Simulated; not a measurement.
Checking a run of the unnamed code on Zn (P1, 4 atoms in the cell). The aim is a self-consistent single point with DFT, PBE, plane waves, PAW files.

Cell that was meant: a = 2.7898 Å, b = 2.7898 Å, c = 8.9763 Å, α = 90.00°, β = 90.00°, γ = 120.00°.

Part of the input:

Input for the unnamed code:
```yaml
    - { symbol: Zn, position: [0.343304, 0.685553, 0.243180] }
    - { symbol: Zn, position: [0.629570, 0.290783, 0.750967] }
kpoints:
  mp_grid: { grid: [1, 1, 1] }
hamiltonian:
  xc: pbe
  pseudopotentials: { paw: { folder: ./paw }, kind: paw }
```

Output, abridged:

```
WARN basis.ecutwfc = 420 eV, the default
Pseudopotentials: kind: paw
Pseudopotential: Zn, paw, valence charge 12
   [... lines left out ...]
Bands: 29, of which v1, the nominal top of the filled ones, is band 24 counted from 1 (23 counted from 0)
Symmetry: 1 space group operations
Space group: P1 (ITA 1), of the structure as read, at distance tolerance 3.9e-5 Å
k-points: 1
Initial density: superposition of atomic densities (chi_scale 0.1, normalization cell)
Initial wavefunctions: pseudopotential atomic-orbital guess
Eigensolver: davidson
Functional: x = pbe(κ = 0.804, μ = 0.2195149727645171), c = pbe(β = 0.06672455060314922)
SCF iter   1: F=—  HF=-13303.092183 eV  |F-HF|=—  |Δ(HF+E_count)|=         —  Δρ=6.75e-2  dr2=2.08e0  ethr=3.10e-3  ⟨swp⟩=11.0  Hψ=182  notcnv=0
all-band conjugate gradients solve this SCF's bands
preconditioner: auto → none
SCF iter   2: F=—  HF=-13302.566005 eV  |F-HF|=—  |Δ(HF+E_count)|=   5.26e-1  Δρ=2.06e-2  dr2=1.21e-1  ethr=3.10e-3  ⟨swp⟩=2.0  Hψ=63  notcnv=0  defer=1
   [... lines left out ...]
SCF iter   6: F=—  HF=-13302.517742 eV  |F-HF|=—  |Δ(HF+E_count)|=   8.86e-5  Δρ=9.94e-5  dr2=8.54e-6  ethr=5.26e-7  ⟨swp⟩=2.0  Hψ=50  notcnv=0  defer=1
SCF iter   7: F=—  HF=-13302.517731 eV  |F-HF|=—  |Δ(HF+E_count)|=   1.12e-5  Δρ=2.85e-5  dr2=3.32e-7  ethr=1.78e-8  ⟨swp⟩=2.0  Hψ=42  notcnv=0  defer=1
SCF iter   8: F=-13302.517731 eV  HF=-13302.517731 eV  |F-HF|=1.98e-10  |Δ(HF+E_count)|=   1.86e-8  Δρ=4.21e-6  dr2=6.95e-9  ethr=2.08e-10  ⟨swp⟩=12.0  Hψ=178  notcnv=0
SCF 1 converged in 8 iterations: F = -13302.517731 eV  dr2 = 6.95e-9
Free energy (F): -13302.517731 eV
Internal energy: -13302.517731 eV  (E = F + TS)
E sigma→0 (E₀):  -13302.517731 eV
Fermi energy:    9.044354 eV
--- Forces (eV/Å), atoms counted from 1 ---
  atom   1  Zn    -0.00870874    -0.02092619    -0.09320492
  atom   2  Zn    -0.05612735    -0.04557911    -1.03991319
  atom   3  Zn     0.00418179    -0.01015939     0.95106710
  atom   4  Zn     0.06065482     0.07666531     0.18205185
--- Stress (GPa, compression-positive) ---
      -93.962013       0.115332       0.115704
        0.115332     -94.531630       0.027850
        0.115704       0.027850      13.876405
  P = ⅓ Tr σ = -58.2057 GPa (-582.057 kbar)
  The stress holds the Pulay correction. Without it, at fixed plane waves, as pw.x and ABINIT print it: P = -58.3213 GPa
```

Is this run sound? If not, what is wrong?

The run is not sound. The fault is a single k-point for a small metallic cell. One k-point cannot sample the Fermi surface of a small cell. To fix it, use a converged k-point mesh. The run converged in 8 iterations without an error; against the sound input the free energy drops by 6.63 eV/atom, the pressure goes from -0.27 to -58.21 GPa and the largest force goes from 0.359 to 1.042 eV/Å.

An input that runs soundly differs in these lines (not the only fix; some lines may just follow from the change or write a value another way):
```diff
-  mp_grid: { grid: [1, 1, 1] }
+  mp_grid: { grid: [12, 12, 4] }
```

With that input, the run converged in 10 iterations: free energy E − TS (on the zero of these files) -13275.9989 eV; Fermi level (on the code's own zero) 11.01 eV; pressure -0.27 GPa; largest force (vector length) 0.359 eV/Å (DFT, PBE, plane waves, PAW files).

On the sound input: the starting cell was generated: these elements placed on a structure prototype, without a prior relaxation; it need not be a known phase or ordering of this composition. Its atoms were displaced at random from the sites of space group no. 194. The unnamed code's pressure includes its estimate of the finite-basis (Pulay) stress.
